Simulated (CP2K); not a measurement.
2-borylpyrrole has these distinct C atoms: C2 (bonded to B, C and N), C3 (bonded to 2 C and H), C4 (bonded to 2 C and H) and C5 (bonded to C, N and H).

```xyz
12

B     2.1062   -0.1175    0.2321
C     0.6228    0.0203    0.0419
C    -0.1703    1.1168   -0.3642
C    -1.5221    0.7331   -0.3627
C    -1.5638   -0.6057    0.0428
N    -0.2910   -1.0159    0.2771
H     2.5724   -1.1610    0.6058
H     2.8256    0.8151    0.0154
H     0.2315    2.0892   -0.6315
H    -2.3839    1.3385   -0.6226
H    -2.4096   -1.2721    0.1761
H    -0.0178   -1.9408    0.5896
```

Their partial C K spectra (CP2K XAS_TDP, all-electron GAPW, PBEh(45%), aug-cc-pVDZ, TDA, GW2X-corrected core level, no relativity) are given in random order, each times the number of alike atoms.

Gaussian full width 0.5 eV, oscillator strength per eV, alike atoms added, rows of zeros left out:

```csv
E (eV),curve 1,curve 2,curve 3,curve 4
286.00,0.000,0.000,0.000,0.002
286.25,0.000,0.000,0.000,0.027
286.50,0.000,0.000,0.002,0.078
286.75,0.000,0.000,0.012,0.058
287.00,0.003,0.000,0.018,0.011
287.25,0.032,0.000,0.007,0.001
287.50,0.088,0.003,0.001,0.000
287.75,0.061,0.026,0.000,0.000
288.00,0.011,0.081,0.000,0.000
288.25,0.000,0.075,0.002,0.000
288.50,0.000,0.021,0.025,0.000
288.75,0.000,0.002,0.078,0.000
289.00,0.000,0.000,0.063,0.000
289.25,0.000,0.000,0.013,0.000
289.50,0.000,0.005,0.001,0.001
289.75,0.000,0.015,0.002,0.008
290.00,0.001,0.011,0.003,0.025
290.25,0.011,0.004,0.001,0.021
290.50,0.030,0.004,0.001,0.010
290.75,0.028,0.004,0.003,0.009
291.00,0.009,0.005,0.007,0.005
291.25,0.002,0.008,0.018,0.005
291.50,0.004,0.005,0.026,0.008
291.75,0.005,0.003,0.026,0.012
292.00,0.006,0.005,0.013,0.009
292.25,0.007,0.013,0.009,0.011
292.50,0.008,0.018,0.019,0.016
292.75,0.007,0.012,0.019,0.014
293.00,0.009,0.010,0.011,0.014
293.25,0.017,0.010,0.018,0.016
293.50,0.016,0.012,0.019,0.018
293.75,0.017,0.015,0.011,0.015
294.00,0.022,0.028,0.006,0.008
294.25,0.014,0.034,0.005,0.009
294.50,0.009,0.018,0.003,0.015
294.75,0.016,0.009,0.004,0.016
295.00,0.035,0.007,0.007,0.018
```

Q: Which curve belongs to which atom?

Curve 1: C5 (bonded to C, N and H), leading line at 287.56 eV (f = 0.049 an atom), ionisation energy 292.75 eV, term value 5.19 eV. Curve 2: C4 (bonded to 2 C and H), leading line at 288.03 eV (f = 0.025 an atom), ionisation energy 291.63 eV, term value 3.60 eV. Curve 3: C2 (bonded to B, C and N), leading line at 288.83 eV (f = 0.045 an atom), ionisation energy 291.56 eV, term value 2.73 eV. Curve 4: C3 (bonded to 2 C and H), leading line at 286.57 eV (f = 0.044 an atom), ionisation energy 291.72 eV, term value 5.15 eV. The leading line of an atom is its first one with 35 % of the strongest within 2.5 eV of its lowest line over the strength cut. A line lies at the core ionisation energy, which rises as an atom loses charge to its neighbours or to a π system, less the term value, which is large for a low π* or σ* orbital with weight on that atom.

Cost of the run (CP2K, core-level spectrum, PBEh(45%), all-electron, C4H6BN, 12 atoms, basis aug-cc-pVDZ): 44 s of wall time on 2 threads of Arm Neoverse V1, shared host.

[Banner, clock and machine lines of the logs are left out without a mark of their own.]

[Logs are printed without paths, hosts, clocks, repeated set-up lines and the standing remarks that a program may print on its own settings, such as how far it seeks lower states.]

[Hosts, paths, dates, database ids (printed as entryN), source tags and the programs' standing remarks are cut or masked in the printed files.]
